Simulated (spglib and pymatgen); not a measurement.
Pr4Se3N2 structure problem

```
CELL_PARAMETERS angstrom
      6.62993    -5.14759     0.00000
      6.62993     5.14759     0.00000
     -0.02518     0.00000     6.52905
ATOMIC_POSITIONS crystal
  Pr 0.58513 0.74435 0.42834
  Pr 0.41487 0.25565 0.57166
  Pr 0.25565 0.41487 0.07166
  Pr 0.74435 0.58513 0.92834
  Pr 0.94316 0.30936 0.46996
  Pr 0.05684 0.69064 0.53004
  Pr 0.69064 0.05684 0.03004
  Pr 0.30936 0.94316 0.96996
  Se 0.98479 0.24665 0.96545
  Se 0.01521 0.75335 0.03455
  Se 0.75335 0.01521 0.53455
  Se 0.24665 0.98479 0.46545
  Se 0.40346 0.59654 0.75000
  Se 0.59654 0.40346 0.25000
  N  0.82957 0.58155 0.58507
  N  0.17043 0.41845 0.41493
  N  0.41845 0.17043 0.91493
  N  0.58155 0.82957 0.08507
```

### Question
Compute the reciprocal basis b1, b2, b3 (a_i·b_j = 2π δ_ij).

### Answer
rows in 1/Å:
```
 0.4738  -0.6103   0.0018
 0.4738   0.6103   0.0018
 0.0000   0.0000   0.9623
```

Zone volume 0.5566 Å⁻³.

### Question
How many irreducible k-points remain of a Γ-centred 4×4×4 mesh, with time reversal?

### Answer
24 of 64.

Structure: Materials Project mp-31303, relaxed with DFT. By spglib and pymatgen, symprec 0.01 Å.
